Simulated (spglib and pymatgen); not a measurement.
A powder of CeHgPd is hexagonal.

Simulated powder pattern, Cu Kα, λ = 1.54184 Å (kinematic, ideal powder, no thermal factors, no anomalous dispersion; the 18 strongest lines at most, above 1 %, up to 2θ = 90°):

| 2θ (°) | I/Imax (%) |
|---|---|
| 22.43 | 6.9 |
| 32.19 | 100 |
| 34.88 | 62 |
| 35.12 | 50 |
| 40.01 | 38 |
| 42.07 | 30 |
| 45.79 | 21 |
| 48.55 | 7.3 |
| 54.11 | 7.6 |
| 58.98 | 23 |
| 59.45 | 7.1 |
| 59.61 | 5.8 |
| 62.40 | 20 |
| 64.52 | 31 |
| 74.08 | 5.6 |
| 76.06 | 8.6 |
| 77.59 | 6.0 |
| 83.21 | 10 |

Problem. Assign Miller indices and find the cell.

Solution. Centring P, a = b = 7.8068 Å, c = 3.9634 Å, α = β = 90.00°, γ = 120.00°. Lines: 22.43° (0001), 32.19° (1 1 -2 1), 34.88° (2 0 -2 1), 35.12° (2 1 -3 0), 40.01° (3 0 -3 0), 42.07° (2 1 -3 1), 45.79° (0002), 48.55° (3 1 -4 0), 54.11° (3 1 -4 1), 58.98° (2 1 -3 2), 59.45° (4 0 -4 1), 59.61° (3 2 -5 0), 62.40° (3 0 -3 2), 64.52° (3 2 -5 1), 74.08° (5 0 -5 1), 76.06° (1 1 -2 3), 77.59° (2 0 -2 3), 83.21° (5 1 -6 1). The structure behind the pattern has space group P-62m (No. 189); the lines alone need not fix it.

Coordinates from mp-1079310 of the Materials Project (computed, not measured). By spglib and pymatgen, symprec 0.01 Å.
